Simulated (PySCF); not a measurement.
Gas-phase reaction: 2 CH3Cl + 2 Cl = 4 HCl + C2H2 (acetylene)

Computed with PySCF and rigid-rotor harmonic-oscillator thermochemistry at 1 bar. Table values come from the NASA 1993 polynomials. † marks an energy on the PBE0/def2-TZVP geometry and frequencies; other levels use their own. MP2 freezes the core. 6-31G* has spherical d functions here. Open shells (unrestricted): Cl (multiplicity 2, electronic degeneracy 6); the rest are closed-shell singlets. Spin-orbit splitting is ignored; it lowers the true energy and changes the entropy of Cl. B3LYP is the form with VWN-RPA correlation. MP2 isn't extrapolated to the basis-set limit; its ΔH°(298 K) is -197.8 kJ in def2-SVP and -234.0 kJ in def2-TZVPP. The harmonic model lacks anharmonicity and excited electronic states, which grow with temperature; levels with a mode under 35 cm⁻¹ are left out.

| level | ΔH°(298 K), kJ | minus table | ΔG°(1600 K), kJ |
|---|---|---|---|
| table | -219.7 | - | -476.5 |
| B3LYP/6-31G* | -96.5 | 123.2 | -350.7 |
| HF/6-31G* | 16.1 | 235.8 | -232.9 |
| HF/def2-TZVP† | -72.3 | 147.4 | -322.2 |
| MP2/def2-SVP† | -197.8 | 21.9 | -447.8 |
| PBE/def2-SVP | -180.9 | 38.8 | -428.4 |
| PBE/def2-TZVP† | -202.5 | 17.2 | -452.4 |
| PBE0/def2-QZVP† | -184.2 | 35.5 | -434.2 |
| PBE0/def2-SVP† | -156.3 | 63.4 | -406.2 |
| r2SCAN/def2-TZVP† | -187.5 | 32.2 | -437.4 |
| LDA/def2-TZVP† | -228.1 | -8.4 | -478.0 |
| ωB97X-V/def2-TZVP† | -178.5 | 41.2 | -428.4 |
